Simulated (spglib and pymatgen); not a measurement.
**Nb$_{2}$GaC: a form to analyse**

```yaml
crystal:
  lattice:
    - [3.14975, 0.00000, 0.00000]
    - [-1.57488, 2.72776, 0.00000]
    - [0.00000, 0.00000, 13.59696]
  atoms:
    - { symbol: Nb, position: [0.66667, 0.33333, 0.90942] }
    - { symbol: Nb, position: [0.33333, 0.66667, 0.09058] }
    - { symbol: Nb, position: [0.33333, 0.66667, 0.40942] }
    - { symbol: Nb, position: [0.66667, 0.33333, 0.59058] }
    - { symbol: Ga, position: [0.66667, 0.33333, 0.25000] }
    - { symbol: Ga, position: [0.33333, 0.66667, 0.75000] }
    - { symbol: C, position: [0.00000, 0.00000, 0.00000] }
    - { symbol: C, position: [0.00000, 0.00000, 0.50000] }
```

Q: Convert this structure to an XYZ file.

A: 
```xyz
8
Lattice="3.1498 0.0000 0.0000 -1.5749 2.7278 0.0000 0.0000 0.0000 13.5970" Properties=species:S:1:pos:R:3 pbc="T T T"
Nb     1.5749     0.9093    12.3653
Nb     0.0000     1.8185     1.2316
Nb     0.0000     1.8185     5.5669
Nb     1.5749     0.9093     8.0301
Ga     1.5749     0.9093     3.3992
Ga     0.0000     1.8185    10.1977
C      0.0000     0.0000     0.0000
C      0.0000     0.0000     6.7985
```

The structure is the DFT-relaxed one (GGA, GGA+U or r2SCAN) of Materials Project entry mp-1079546. (spglib and pymatgen; tolerance 0.01 Å.)
